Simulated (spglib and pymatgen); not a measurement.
Space group C2/c (No. 15); a = 12.2908 Å, b = 6.4560 Å, c = 12.4452 Å, α = γ = 90.00°, β = 102.13°

```
atom  site  symmetry       x       y       z
----  ----  --------  ------  ------  ------
Cs      4e         2  0.0000  0.1151  0.2500
Nb      4c        -1  0.2500  0.2500  0.0000
Cl      8f         1  0.4200  0.1167  0.1050
Cl      8f         1  0.2143  0.4158  0.1600
Cl      8f         1  0.1537  0.0501  0.5396
```

**Question.** How many optical modes are there at Γ, of which symmetry, and which show in IR and Raman spectra?

**Answer.** Point group 2/m, 16 atoms in the primitive cell, 48 modes. Γ = 10Ag + 11Bg + 13Au + 14Bu. Acoustic: Au + 2Bu. IR active: 12Au + 12Bu. Raman active: 10Ag + 11Bg. Silent: none. (Labels as in phonopy's character tables, standard setting.)

**Question.** Can this crystal be polar, piezoelectric or chiral, and how many independent tensor components has it?

**Answer.** 
- Point group: 2/m
- Centre of inversion: yes
- Chiral (Sohncke) group: no
- Spontaneous polarisation: forbidden
- Dielectric tensor: 4 independent; non-zero ε11, ε22, ε33, ε13
- Piezoelectric tensor: all zero
- Elastic tensor: 13 independent; non-zero C11, C12, C13, C15, C22, C23, C25, C33, C35, C44, C46, C55, C66

(Cartesian frame: b along y, a along x; Voigt indices.)

The structure is the DFT-relaxed one (GGA, GGA+U or r2SCAN) of Materials Project entry mp-1213080. Worked out with spglib and pymatgen to 0.01 Å.
